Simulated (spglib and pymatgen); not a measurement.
An unreduced description of a crystal follows.

```
CELL_PARAMETERS angstrom
     -4.22495    -2.43928     6.91684
      2.11247     3.65891     0.00000
     -4.22495     2.43928    -6.91684
ATOMIC_POSITIONS crystal
  Cd 0.81191 0.72563 0.94175
  Cd 0.31191 0.72563 0.44175
  Se 0.07095 0.98467 0.81223
  Se 0.54830 0.96202 0.82355
  Se 0.04830 0.96202 0.32355
  Se 0.57095 0.98467 0.31223
  Zn 0.80986 0.72358 0.44277
  Zn 0.30986 0.72358 0.94277
```

Question: Determine the space group and list the independent atoms.

Answer: Trigonal, point group 3m, Pearson symbol hR4; the primitive cell holds 4 atoms. Sites, in one of the equivalent choices of origin:

Space group R3m, hexagonal axes (No. 160); a = b = 4.225 Å, c = 20.751 Å, α = β = 90.00°, γ = 120.00°

| atom | site | symmetry | x | y | z |
|---|---|---|---|---|---|
| Zn | 3a | 3m | 0.0000 | 0.0000 | 0.5002 |
| Cd | 3a | 3m | 0.0000 | 0.0000 | 0.9992 |
| Se | 3a | 3m | 0.0000 | 0.0000 | 0.8697 |
| Se | 3a | 3m | 0.0000 | 0.0000 | 0.3810 |

Coordinates from mp-1215486 of the Materials Project (computed, not measured). (spglib and pymatgen; tolerance 0.01 Å.)
